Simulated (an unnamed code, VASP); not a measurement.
## Zr2NF2 in two plane-wave programs

Wanted: the spread between two codes on one cell, functional and k mesh. Of the first pair: The structure shown is the start of the unnamed-code relaxation below; VASP solves that cell, so the two are compared at the walk's first step.

Method: plane waves, with VASP 6.6.1 beside it; PBE, in the unnamed code.

## 1. The structure

The cell holds 5 atoms: 1 N, 2 Zr and 2 F. Cell: a = 3.300 Å, b = 3.300 Å, c = 33.200 Å, α = 90.0°, β = 90.0°, γ = 120.0°. Vacuum lies along c. The height across the vacuum is the one that the program set for its solve, not the one typed.

Coordinates:

```
N Zr F
1.0
     3.30000    0.00000    0.00000
    -1.65000    2.85788    0.00000
     0.00000    0.00000   33.20000
N Zr F
1 2 2
Cartesian
  0.0000 0.0000 10.0000
  0.0000 1.9053 11.2000
  1.6500 0.9526 8.8000
  1.6500 0.9526 12.3500
  0.0000 1.9053 7.6500
```

## 2. The unnamed code: relaxation, PBE

The unnamed code runs on its PAW soft_1 files.

The two programs are compared at the cell with which this relaxation starts, whose forces are those of its first step.

input.yaml reads:

```yaml
crystal:
  lattice:
    - [3.3, 0.0, 0.0]
    - [-1.65, 2.85788, 0.0]
    - [0.0, 0.0, 20.0]
  atoms:
    - { symbol: "N", position: [0.0, 0.0, 0.5] }
    - { symbol: Zr, position: [0.333333, 0.666667, 0.56] }
    - { symbol: Zr, position: [0.666667, 0.333333, 0.44] }
    - { symbol: F, position: [0.666667, 0.333333, 0.6175] }
    - { symbol: F, position: [0.333333, 0.666667, 0.3825] }
  periodic: [true, true, false]
kpoints:
  mp_grid: { grid: [9, 9, 1] }
hamiltonian:
  xc: pbe
  pseudopotentials: { kind: paw, paw: { folder: soft_1 } }
scf:
  occupations: { method: gaussian, width: 0.1 }
output:
  forces: true
  stress: true
  eigenvalues: true
relax:
  adjacent_minimum: "off"
  f_tol: 0.05
  max_steps: 80
  cell: { stress_2d_tol: 0.02 }
```

The run is started by

```bash
dft run input.yaml --threads 4 --pin off --max-ram 16384MiB --backend cpu --events-out ev --progress --plain --runs-dir out
```

Numbers of over 12 decimals in the logs are rounded to 6 here.

What it wrote:

```text
Warning: crystal.periodic: the lattice vector that does not repeat stood 0.000° off the slab's normal, 20.000 Å along it as the deck builds it. The run solves the slab on a vector along the normal, 33.200 Å long, with every atom where it was (on the deck's vector they left 15.30 Å outside them, and the widest stretch free of ions among them is 1.20 Å). A fractional position that the run reports is one of the run's ce [...]
[...]
SCF iter   3: F=—  HF=-10375.233062 eV  |F-HF|=—  |Δ(HF+E_count)|=   2.03e-4  Δρ=1.20e-4  dr2=3.33e-5  ethr=4.38e-7  ⟨swp⟩=3.0  Hψ=671  notcnv=0
SCF iter   4: F=—  HF=-10375.233057 eV  |F-HF|=—  |Δ(HF+E_count)|=   4.51e-6  Δρ=2.27e-5  dr2=1.40e-6  ethr=7.74e-8  ⟨swp⟩=3.3  Hψ=726  notcnv=0
SCF iter   5: F=-10375.233058 eV  HF=-10375.233058 eV  |F-HF|=2.00e-7  |Δ(HF+E_count)|=   8.64e-7  Δρ=6.07e-6  dr2=1.14e-7  ethr=1.16e-9  ⟨swp⟩=13.9  Hψ=2122  notcnv=0
SCF 4 converged in 5 iterations: F = -10375.233058 eV  dr2 = 1.14e-7
relax step   4: F+E_penalty+E_count = -10375.23305849 eV  Δ(F+E_penalty+E_count) = +9.952e-4 eV  max|allowed force component| = 8.831e-2 eV/Å  Δτ_max = 0.0183 Å  P = -0.082 N/m  Ω = 314.161 Å³  energy of the carried Pulay correction = -3.754e-4 eV  fix = [c, alpha, beta]  (5 SCF iters, dr2 threshold 5.00e-7 eV, rejected (line search))
[...]
relax step   5: F+E_penalty+E_count = -10375.23450832 eV  Δ(F+E_penalty+E_count) = -4.547e-4 eV  max|allowed force component| = 3.465e-3 eV/Å  Δτ_max = 0.0058 Å  P = +0.003 N/m  Ω = 313.111 Å³  energy of the carried Pulay correction = -6.800e-7 eV  fix = [c, alpha, beta]  reactions: c +0.000 N/m  (9 SCF iters, accepted)
[...]
relax step   6: F+E_penalty+E_count = -10375.23450832 eV  Δ(F+E_penalty+E_count) = -2.547e-11 eV  max|allowed force component| = 3.465e-3 eV/Å  Δτ_max = 0.0000 Å  P = +0.008 N/m  Ω = 313.111 Å³  fix = [c, alpha, beta]  reactions: c +0.000 N/m  stress off target by 7.58e-3 N/m on what of the cell is left free  SCF on the basis re-selected at this cell (its energy is not comparable with the rows above)  (9 SCF iters)
basis re-selected at this cell: Δ(F+E_penalty+E_count) = -2.547e-11 eV, ΔP = +0.004 N/m vs the last step (what re-selecting the basis moved, of the pressure what is left beyond the Pulay correction that the steps carried, after the strain that the cell walked since its last selection, with what the two solves' SCF thresholds leave and, on support functions, any second-order correction that the steps lacked; it is no  [...]
SCF converged after 9 iterations
Free energy (F): -10375.234508 eV
Harris-Foulkes:  -10375.234508 eV  (|F-HF|=7.28e-12)
Internal energy: -10375.224744 eV  (E = F + TS)
E sigma→0 (E₀):  -10375.229626 eV
Entropy (-TS):   -0.009764 eV (-1.953 meV/atom)
Fermi energy:    -3.571537 eV
--- Per-component energies (eV) ---
  E_band       = -952.991990
  E_kinetic    = 1162.698592
  E_local      = -114427.086639  (includes V_loc(G=0)·N_el)
  E_nonlocal   = 358.109146
  E_hartree    = 56475.198262
  E_xc         = -526.157529
  E_vxc        = -642.962527  (∫ρ·V_xc dr)
  E_paw        = -6465.344115  (= ΣΔE_a)
  E_vpaw       = -354.149405  (= ΣTr[D̂ρ^β])
  E_aug_tail   = 0.002200  (compensation charges beyond the density's cutoff)
  E_ewald      = 53047.355339
  E_smearing   = -0.009764  (= −TS)
  E_closure    = 0.000000  (closes the sum)
  Σ components = -10375.234508   (vs F -10375.234508, Δ=0.00e0)
--- Forces (eV/Å), atoms counted from 1 ---
  atom   1  N      0.00000000     0.00000000     0.00000000
  atom   2  Zr    -0.00000000     0.00000000     0.00326914
  atom   3  Zr     0.00000000    -0.00000000    -0.00326914
  atom   4  F      0.00000000    -0.00000000    -0.00346474
  atom   5  F      0.00000000     0.00000000     0.00346474
  max |Σ_I F_I| component: 4.63e-18 eV/Å
--- 2D stress c σ (N/m, compression-positive) ---
        0.007579       0.000000      -0.000000
        0.000000       0.007579      -0.000000
       -0.000000      -0.000000       0.000000
  P = ½ c Tr σ = 0.0076 N/m
--- Band table (eV; the first three rows and the last of 12) ---
  k-point 0: bands = ["-53.5770", "-53.4121", "-32.4281", "-31.6483", "-31.3498", "-31.3498", "-31.2194", "-31.2194", "-29.1562", "-28.9744", "-19.3756", "-11.9562", "-11.1979", "-11.1979", "-11.0662", "-10.8850", "-10.8850", "-9.3018", "-8.9484", "-8.9484", "-4.1810", "-4.1810", "-3.2877", "-2.4349", "-2.3829", "-1.3426", "-1.3426"]
  k-point 1: bands = ["-53.5634", "-53.4073", "-32.3733", "-31.7470", "-31.3844", "-31.3828", "-31.3208", "-31.2228", "-29.0994", "-28.9776", "-19.3489", "-11.7858", "-11.3755", "-11.1530", "-11.0405", "-10.8899", "-10.8747", "-9.2399", "-9.1347", "-8.9854", "-4.5905", "-3.9383", "-3.3103", "-2.1104", "-1.9870", "-1.8686", "-1.3981"]
  k-point 2: bands = ["-53.5275", "-53.3964", "-32.2346", "-31.9906", "-31.6782", "-31.4618", "-31.3071", "-31.2409", "-29.0111", "-28.9942", "-19.2866", "-11.5270", "-11.3092", "-11.2670", "-11.0766", "-11.0176", "-10.9109", "-9.3453", "-9.1410", "-9.0187", "-5.3077", "-3.2690", "-3.2547", "-2.0679", "-1.7159", "-1.1754", "-1.1469"]
  k-point 11: bands = ["-53.4051", "-53.4051", "-32.1806", "-32.1806", "-32.0902", "-31.5884", "-31.4673", "-31.4673", "-28.9651", "-28.9651", "-19.1602", "-11.4978", "-11.4563", "-11.2082", "-11.2082", "-10.9019", "-10.9019", "-9.3853", "-9.3853", "-8.9557", "-3.7747", "-3.6555", "-3.6555", "-1.3720", "-0.8264", "-0.8264", "0.5238"]
--- Relaxed structure (5 steps of the walk, 4 accepted, 1 SCFs on fresh bases) ---
  F+E_penalty+E_count = -10375.23450832 eV   max|allowed force component| = 3.465e-3 eV/Å   (the final SCF, on the basis selected at the relaxed cell)
  cell:  # Å, volume = 313.1112 Å³
    - [3.300008, 0, 0]
    - [-1.650004, 2.857891, 0]
    - [0, 0, 33.2]
  atoms:
    - { symbol: N, position: [0, 0, 0.301205] }
    - { symbol: Zr, position: [0.333333, 0.666667, 0.336128] }
    - { symbol: Zr, position: [0.666667, 0.333333, 0.266281] }
    - { symbol: F, position: [0.666667, 0.333333, 0.376103] }
    - { symbol: F, position: [0.333333, 0.666667, 0.226306] }
```

It took 13 s on 4 threads of Arm Neoverse V2, shared host; peak memory 0.68 GiB.

Reading the cycles: dr2 is the Hartree energy of the density residual (eV), the measure of convergence; HF is the Harris–Foulkes estimate of the energy, which meets the free energy F at convergence.

## 3. VASP: single point, PBE, start cell, pair 1

The same cell, functional, mesh and smearing now go to VASP, with its own data sets.

Lines of VASP's logs that name or quote its potential files are left out.

INCAR reads:

```
SYSTEM = Zr2NF2
PREC = Accurate
ENCUT = 520
EDIFF = 1E-06
NELM = 120
ISMEAR = 0
SIGMA = 0.1
LREAL = .FALSE.
ALGO = Normal
GGA = PE
NBANDS = 27
LASPH = .TRUE.
LORBIT = 11
LWAVE = .FALSE.
LCHARG = .FALSE.
ISIF = 2
LDIPOL = .TRUE.
IDIPOL = 3
DIPOL = 0.5 0.5 0.301
LVHAR = .TRUE.
GGA_COMPAT = .FALSE.
NELMDL = -8
KPAR = 2
```

POSCAR reads:

```
Zr2NF2
1.0
    3.2999980000      0.0000000000      0.0000000000
   -1.6499990000      2.8578820000      0.0000000000
    0.0000000000      0.0000000000     33.2000000000
N Zr F
1 2 2
Direct
    0.0000000000      0.0000000000      0.3012048193
    0.3333333917      0.6666667833      0.3373493976
    0.6666666083      0.3333332167      0.2650602410
    0.6666666083      0.3333332167      0.3719879518
    0.3333333917      0.6666667833      0.2304216867
```

KPOINTS reads:

```
Automatic mesh
0
Gamma
9 9 1
0 0 0
```

Potentials, in the order of the species: N, Zr_sv and F (PBE family, release 64).

The run is started by

```bash
mpirun -np 2 vasp_std
```

What it wrote:

```text
[banner, memory and clock lines left out]
running    2 mpi-ranks, on    1 nodes
 distrk:  each k-point on    1 cores,    2 groups
 distr:  one band on    1 cores,    1 groups

 POSCAR found type information on POSCAR N ZrF
 POSCAR found :  3 types and       5 ions
 LDA part: xc-table for (Slater+PW92), standard interpolation
 POSCAR, INCAR and KPOINTS ok, starting setup
 FFT: planning ... GRIDC
 FFT: planning ... GRID_SOFT
 FFT: planning ... GRID
 WAVECAR not read
 entering main loop
       N       E                     dE             d eps       ncg     rms          rms(c)
DAV:   1     0.472004017444E+03    0.47200E+03   -0.20547E+04   808   0.128E+03
DAV:   2     0.839308215051E+01   -0.46361E+03   -0.45672E+03   851   0.360E+02
DAV:   3    -0.446709536195E+02   -0.53064E+02   -0.52744E+02   920   0.121E+02
DAV:   4    -0.474184390103E+02   -0.27475E+01   -0.27152E+01  1018   0.262E+01
DAV:   5    -0.475572088820E+02   -0.13877E+00   -0.13874E+00   992   0.391E+00
DAV:   6    -0.475586478972E+02   -0.14390E-02   -0.14387E-02   992   0.519E-01
DAV:   7    -0.475586747252E+02   -0.26828E-04   -0.26826E-04   928   0.662E-02
DAV:   8    -0.475586754746E+02   -0.74939E-06   -0.74929E-06   912   0.995E-03    0.290E+01
DAV:   9    -0.413180701987E+02    0.62406E+01   -0.39296E+01   799   0.365E+01    0.125E+01
DAV:  10    -0.411624196244E+02    0.15565E+00   -0.25942E+00   855   0.940E+00    0.597E+00
DAV:  11    -0.410749950482E+02    0.87425E-01   -0.36947E-01   944   0.384E+00    0.710E-01
DAV:  12    -0.410655642490E+02    0.94308E-02   -0.39564E-02   912   0.120E+00    0.430E-01
DAV:  13    -0.410531603571E+02    0.12404E-01   -0.22679E-02   861   0.975E-01    0.205E-01
DAV:  14    -0.410517506255E+02    0.14097E-02   -0.50209E-03   912   0.396E-01    0.100E-01
[...]
DAV:  20    -0.410520129220E+02   -0.21976E-03   -0.45571E-05   744   0.197E-02    0.436E-03
DAV:  21    -0.410521059903E+02   -0.93068E-04   -0.54832E-06   733   0.726E-03    0.356E-03
DAV:  22    -0.410522225606E+02   -0.11657E-03   -0.16383E-05   708   0.101E-02    0.138E-03
DAV:  23    -0.410522398876E+02   -0.17327E-04   -0.19117E-06   680   0.315E-03    0.549E-04
DAV:  24    -0.410522526466E+02   -0.12759E-04   -0.12548E-06   616   0.247E-03    0.334E-04
DAV:  25    -0.410522541947E+02   -0.15480E-05   -0.14648E-07   624   0.105E-03    0.150E-04
DAV:  26    -0.410522560100E+02   -0.18153E-05   -0.17329E-07   578   0.605E-04    0.578E-05
DAV:  27    -0.410522562521E+02   -0.24216E-06   -0.17269E-08   547   0.319E-04
   1 F= -.41052256E+02 E0= -.41044527E+02  d E =-.154586E-01
```

Parts of OUTCAR (step 3):

```text
ion  position               nearest neighbor table
   1  0.000  0.000  0.301-   3 2.25   2 2.25   3 2.25   2 2.25   3 2.25   2 2.25
   2  0.333  0.667  0.337-   4 2.23   4 2.23   4 2.23   1 2.25   1 2.25   1 2.25   3 3.06   3 3.06
                             3 3.06
   3  0.667  0.333  0.265-   5 2.23   5 2.23   5 2.23   1 2.25   1 2.25   1 2.25   2 3.06   2 3.06
                             2 3.06
   4  0.667  0.333  0.372-   2 2.23   2 2.23   2 2.23
   5  0.333  0.667  0.230-   3 2.23   3 2.23   3 2.23

  LATTYP: Found a hexagonal cell.
 ALAT       =     3.2999980000
 C/A-ratio  =    10.0606121579

 Subroutine GETGRP returns: Found 12 space group operations
 (whereof  6 operations were pure point group operations)

The static configuration has the point symmetry C_3v.
 The point group associated with its full space group is D_3d.

 Found     12 irreducible k-points:

   k-points           NKPTS =     12   k-points in BZ     NKDIM =     12   number of bands    NBANDS=     27

   dimension x,y,z NGX =    28 NGY =   28 NGZ =  250
   dimension x,y,z NGXF=    56 NGYF=   56 NGZF=  500

   ENCUT  =  520.0 eV  38.22 Ry    6.18 a.u.   6.14  6.14 61.73*2*pi/ulx,y,z

   NELECT =      43.0000    total number of electrons

 k-points in reciprocal lattice and weights: Automatic mesh
   0.00000000  0.00000000  0.00000000       0.012
   0.11111111 -0.00000000  0.00000000       0.074
   0.22222222  0.00000000  0.00000000       0.074
   0.33333333  0.00000000  0.00000000       0.074
   0.44444444  0.00000000  0.00000000       0.074
   0.11111111  0.11111111  0.00000000       0.074
   0.22222222  0.11111111  0.00000000       0.148
   0.33333333  0.11111111  0.00000000       0.148
   0.44444444  0.11111111  0.00000000       0.074
   0.22222222  0.22222222  0.00000000       0.074
   0.33333333  0.22222222  0.00000000       0.148
   0.33333333  0.33333333  0.00000000       0.025

 dipolmoment           0.000000      0.000000     -0.000001 electrons x Angstroem

 average (electrostatic) potential at core
       1 -70.0784       2 -84.6155       3 -84.6155       4 -83.0007       5 -83.0007

 E-fermi :   0.2746

 k-point     1 :       0.0000    0.0000    0.0000
  band No.  band energies     occupation
    ...
     19      -4.9646      2.00000
     20      -4.9646      2.00000
     21      -0.3748      2.00000
     22      -0.3748      2.00000
     23       0.2402      1.37258
     24       0.9205      0.00000
     25       0.9713      0.00000
     26       2.1324      0.00000
     27       2.1378      0.00000

 k-point     2 :       0.1111   -0.0000    0.0000
  band No.  band energies     occupation
    ...
     19      -5.2069      2.00000
     20      -5.0166      2.00000
     21      -0.7121      2.00000
     22      -0.1171      2.00000
     23       0.2778      0.96321
     24       1.0491      0.00000
     25       1.2284      0.00000
     26       1.9773      0.00000
     27       2.2357      0.00000

 k-point     3 :       0.2222    0.0000    0.0000
  band No.  band energies     occupation
    ...
     17      -8.2484      2.00000
     18      -5.5800      2.00000
     19      -5.3333      2.00000
     20      -5.0869      2.00000
     21      -1.4002      2.00000
     22       0.4549      0.01077
     23       0.5727      0.00002
     24       1.3706      0.00000
     25       1.7565      0.00000
     26       2.1192      0.00000
    ...

  Total        1.8933016      1.8933015      2.6286953     -0.0000000      0.0000000     -0.0000000
  in kB        9.6880046      9.6880039     13.4510066     -0.0000000      0.0000000     -0.0000000
  external PRESSURE =      10.9423384 kB  Pullay stress =       0.0000000 kB

  energy-cutoff  :      520.00
  volume of cell :      313.11
      direct lattice vectors                 reciprocal lattice vectors
     3.299998000  0.000000000  0.000000000     0.303030487  0.174954739  0.000000000
    -1.649999000  2.857882000  0.000000000     0.000000000  0.349909478  0.000000000
     0.000000000  0.000000000 33.200000000     0.000000000  0.000000000  0.030120482

 POSITION                                       TOTAL-FORCE (eV/Angst)
 -----------------------------------------------------------------------------------
      0.00000      0.00000     10.00000        -0.000000      0.000000     -0.000000
      0.00000      1.90525     11.20000        -0.000000      0.000000     -2.340099
      1.65000      0.95263      8.80000         0.000000     -0.000000      2.340099
      1.65000      0.95263     12.35000         0.000000     -0.000000      1.779413
      0.00000      1.90525      7.65000        -0.000000      0.000000     -1.779413
 -----------------------------------------------------------------------------------
    total drift:                                0.000000     -0.000000     -0.000112

  FREE ENERGIE OF THE ION-ELECTRON SYSTEM (eV)
  ---------------------------------------------------
  free  energy   TOTEN  =       -41.0522562521 eV

  energy  without entropy=      -41.0367976618  energy(sigma->0) =      -41.04452696

 vacuum level on the upper side and lower side of the slab         2.498         2.498

 total charge
# of ion       s       p       d       tot
------------------------------------------
    1        1.241   2.474   0.000   3.715
    2        2.139   5.999   1.771   9.909
    3        2.139   5.999   1.771   9.909
    4        1.736   4.385   0.000   6.121
    5        1.736   4.385   0.000   6.121
--------------------------------------------------
tot          8.993  23.241   3.542  35.776

[... 3 further parts left out ...]
```

The run ends at a pressure of 1.09 GPa, with forces up to 2.3 eV/Å.

## 4. Side by side

Known differences besides the potentials themselves: the unnamed code cuts the interaction across the vacuum, VASP repeats the sheet with a dipole correction (LDIPOL); the unnamed code takes its cutoff from its data sets, VASP runs at 520 eV. Total energies have different zeros and are not compared.

Forces (eV/Å; atoms numbered as in POSCAR):

```tsv
atom	unnamed code x, y, z	VASP x, y, z
N1	0.000, 0.000, 0.000	0.000, 0.000, 0.000
Zr2	0.000, 0.000, -2.338	0.000, 0.000, -2.340
Zr3	0.000, 0.000, 2.338	0.000, 0.000, 2.340
F4	0.000, 0.000, 1.756	0.000, 0.000, 1.779
F5	0.000, 0.000, -1.756	0.000, 0.000, -1.779
```

The forces differ by 8.7 meV/Å r.m.s., which is 0.8 % of the r.m.s. force of 1.073 eV/Å (both taken over all components). Where the cell holds vacuum, a pressure given here is an average over it and none of the material.

## 5. The unnamed code: relaxation, PBE

This run makes the geometry at which the two programs are then compared.

The structure compared here is the end of the unnamed-code relaxation.

This is the run of step 2 again, met here at its other cell.

## 6. VASP: single point, PBE, relaxed cell, pair 2

The same cell, functional, mesh and smearing now go to VASP, with its own data sets.

INCAR is that of step 3.

POSCAR reads:

```
Zr2NF2
1.0
    3.3000078076      0.0000000000      0.0000000000
   -1.6500039038      2.8578905941      0.0000000000
    0.0000000000      0.0000000000     33.2000000000
N Zr F
1 2 2
Direct
    0.0000000000      0.0000000000      0.3012048193
    0.3333333333      0.6666666667      0.3361284728
    0.6666666667      0.3333333333      0.2662811658
    0.6666666667      0.3333333333      0.3761034954
    0.3333333333      0.6666666667      0.2263061431
```

KPOINTS is that of step 3.

The run is started by

```bash
mpirun -np 2 vasp_std
```

What it wrote:

```text
[... set-up lines as in an earlier step ...]
 entering main loop
       N       E                     dE             d eps       ncg     rms          rms(c)
DAV:   1     0.454577927991E+03    0.45458E+03   -0.20671E+04   800   0.128E+03
DAV:   2     0.640243449201E+01   -0.44818E+03   -0.44169E+03   851   0.358E+02
DAV:   3    -0.450570939332E+02   -0.51460E+02   -0.51056E+02   944   0.118E+02
DAV:   4    -0.475172808096E+02   -0.24602E+01   -0.24365E+01   986   0.249E+01
[...]
DAV:  24    -0.413921869504E+02   -0.49408E-05   -0.17317E-07   584   0.196E-03    0.343E-04
DAV:  25    -0.413921886669E+02   -0.17165E-05   -0.62168E-08   584   0.104E-03    0.196E-04
DAV:  26    -0.413921891339E+02   -0.46708E-06   -0.19763E-08   544   0.661E-04
   1 F= -.41392189E+02 E0= -.41387319E+02  d E =-.974077E-02
```

Hardware: 2 MPI ranks of AMD EPYC 9R14 (Zen 4), shared host.

From OUTCAR (step 6):

```text
  Total        0.0503303      0.0503303     -0.0169315      0.0000000      0.0000000      0.0000000
  in kB        0.2575382      0.2575382     -0.0866376      0.0000000      0.0000000      0.0000000
  external PRESSURE =       0.1428129 kB  Pullay stress =       0.0000000 kB

 POSITION                                       TOTAL-FORCE (eV/Angst)
 -----------------------------------------------------------------------------------
      0.00000      0.00000     10.00000         0.000000     -0.000000     -0.000000
     -0.00000      1.90526     11.15947         0.000000     -0.000000      0.016928
      1.65000      0.95263      8.84053         0.000000      0.000000     -0.016928
      1.65000      0.95263     12.48664        -0.000000     -0.000000      0.012323
     -0.00000      1.90526      7.51336        -0.000000     -0.000000     -0.012323
 -----------------------------------------------------------------------------------
    total drift:                                0.000000      0.000000     -0.000048

  FREE ENERGIE OF THE ION-ELECTRON SYSTEM (eV)
  ---------------------------------------------------
  free  energy   TOTEN  =       -41.3921891339 eV

  energy  without entropy=      -41.3824483631  energy(sigma->0) =      -41.38731875

[... 1 part as in an earlier step ...]

[... 2 further parts left out ...]
[key lines of the parts left out:]
E-fermi :  -0.9227
```

The run ends at a pressure of 0.01 GPa, with forces up to 0.017 eV/Å.

## 7. Comparison

The largest component of a force difference here is 16 meV/Å. Where the cell holds vacuum, a pressure given here is an average over it and none of the material.

(Continued in part 2 of 2.)

[Lines on the potential files, build, host, timing and source positions are cut from VASP's logs without a mark.]

[Logs are printed without paths, hosts, clocks, repeated set-up lines and the standing remarks that a program may print on its own settings, such as how far it seeks lower states.]

[Hosts, paths, dates, database ids (printed as entryN), source tags and the programs' standing remarks are cut or masked in the printed files.]

[VASP runs that did not converge can be left out without a line of their own.]
